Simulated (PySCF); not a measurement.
Gas-phase reaction: H3SiSiCl3 + 5 CH3 + 2 CCl = 2 (CH3)3SiCl + CCl3

Energies from PySCF, thermal terms from the rigid-rotor harmonic-oscillator model, ideal gas at 1 bar. † marks an energy on the PBE0/def2-TZVP geometry and frequencies; other levels use their own. MP2 freezes the core. Open shells (unrestricted): CH3 (multiplicity 2), CCl (multiplicity 2), CCl3 (multiplicity 2); the rest are closed-shell singlets. Spin-orbit splitting is ignored; it lowers the true energy and changes the entropy of CCl. B3LYP is the form with VWN-RPA correlation. H3SiSiCl3: computed as isolated molecules; such fragments, hydroxides, amides, oligomers or adducts are transient or little studied in the gas. MP2 isn't extrapolated to the basis-set limit.

B3LYP/def2-TZVP† gives ΔH°(298 K) = -1652 kJ.

Q: What do MP2/def2-SVP†, PBE0/def2-SVP†, PBE/def2-SVP give?

A: MP2/def2-SVP†: -1812 kJ; PBE0/def2-SVP†: -1814 kJ; PBE/def2-SVP: -1817 kJ. For scale, ΔH°(298 K) is -1652 kJ at this level, -1793 kJ at ωB97M-V/def2-TZVP†, and runs from -2121 to -1250 kJ over the 18 levels computed.
